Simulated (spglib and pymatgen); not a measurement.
Space group P2₁/c (No. 14); a = 11.3810 Å, b = 12.7925 Å, c = 7.3185 Å, α = 90.00°, β = 99.05°, γ = 90.00°

```json
[
 {"atom": "Cs", "site": "4e", "symmetry": "1", "x": "0.7661", "y": "0.2970", "z": "0.0101"},
 {"atom": "Cs", "site": "4e", "symmetry": "1", "x": "0.1496", "y": "0.3243", "z": "0.3353"},
 {"atom": "Cs", "site": "4e", "symmetry": "1", "x": "0.3667", "y": "0.4295", "z": "0.0490"},
 {"atom": "Cs", "site": "4e", "symmetry": "1", "x": "0.0081", "y": "0.5756", "z": "0.2592"},
 {"atom": "Cs", "site": "4e", "symmetry": "1", "x": "0.4950", "y": "0.1363", "z": "0.0740"},
 {"atom": "Fe", "site": "4e", "symmetry": "1", "x": "0.2538", "y": "0.9680", "z": "0.1125"},
 {"atom": "O", "site": "4e", "symmetry": "1", "x": "0.2403", "y": "0.1114", "z": "0.1844"},
 {"atom": "O", "site": "4e", "symmetry": "1", "x": "0.1120", "y": "0.8935", "z": "0.1445"},
 {"atom": "O", "site": "4e", "symmetry": "1", "x": "0.6106", "y": "0.4058", "z": "0.2445"},
 {"atom": "O", "site": "4e", "symmetry": "1", "x": "0.7280", "y": "0.0328", "z": "0.1422"}
]
```

Question: Decompose the zone-centre vibrations into irreducible representations and say which are IR or Raman active.

Answer: Point group 2/m, 40 atoms in the primitive cell, 120 modes. Γ = 30Ag + 30Bg + 30Au + 30Bu. Acoustic: Au + 2Bu. IR active: 29Au + 28Bu. Raman active: 30Ag + 30Bg. Silent: none. (Labels as in phonopy's character tables, standard setting.)

Question: Can this crystal be polar, piezoelectric or chiral, and how many independent tensor components has it?

Answer: 
```
Property                                                                                                    Result
------------------------  ----------------------------------------------------------------------------------------
Point group                                                                                                    2/m
Centre of inversion                                                                                            yes
Chiral (Sohncke) group                                                                                          no
Spontaneous polarisation                                                                                 forbidden
Dielectric tensor                                                       4 independent; non-zero ε11, ε22, ε33, ε13
Piezoelectric tensor                                                                                      all zero
Elastic tensor            13 independent; non-zero C11, C12, C13, C15, C22, C23, C25, C33, C35, C44, C46, C55, C66
```

(Cartesian frame: b along y, a along x; Voigt indices.)

Coordinates from mp-562735 of the Materials Project (computed, not measured). Analysis: spglib and pymatgen, 0.01 Å.
